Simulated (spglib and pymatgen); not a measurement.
**La₂Al₃GaPd₄ in P-4m2**

Space group P-4m2 (No. 115); a = b = 4.426 Å, c = 10.208 Å, α = β = γ = 90.00°

```json
[
 {"atom": "La", "site": "2g", "symmetry": "2mm.", "x": "0.5000", "y": "0.0000", "z": "0.2522"},
 {"atom": "Al", "site": "1d", "symmetry": "-4m2", "x": "0.0000", "y": "0.0000", "z": "0.5000"},
 {"atom": "Al", "site": "2g", "symmetry": "2mm.", "x": "0.0000", "y": "0.5000", "z": "0.1213"},
 {"atom": "Ga", "site": "1c", "symmetry": "-4m2", "x": "0.5000", "y": "0.5000", "z": "0.5000"},
 {"atom": "Pd", "site": "1b", "symmetry": "-4m2", "x": "0.5000", "y": "0.5000", "z": "0.0000"},
 {"atom": "Pd", "site": "1a", "symmetry": "-4m2", "x": "0.0000", "y": "0.0000", "z": "0.0000"},
 {"atom": "Pd", "site": "2g", "symmetry": "2mm.", "x": "0.0000", "y": "0.5000", "z": "0.3679"}
]
```

Problem. Generate every atomic position in the conventional cell.

Solution. 10 atoms, in fractional coordinates:

```csv
atom,x,y,z
La,0.0000,0.5000,0.7478
La,0.5000,0.0000,0.2522
Al,0.0000,0.0000,0.5000
Al,0.0000,0.5000,0.1213
Al,0.5000,0.0000,0.8787
Ga,0.5000,0.5000,0.5000
Pd,0.5000,0.5000,0.0000
Pd,0.0000,0.0000,0.0000
Pd,0.0000,0.5000,0.3679
Pd,0.5000,0.0000,0.6321
```

The structure is the DFT-relaxed one (GGA, GGA+U or r2SCAN) of Materials Project entry mp-1223371. (spglib and pymatgen; tolerance 0.01 Å.)
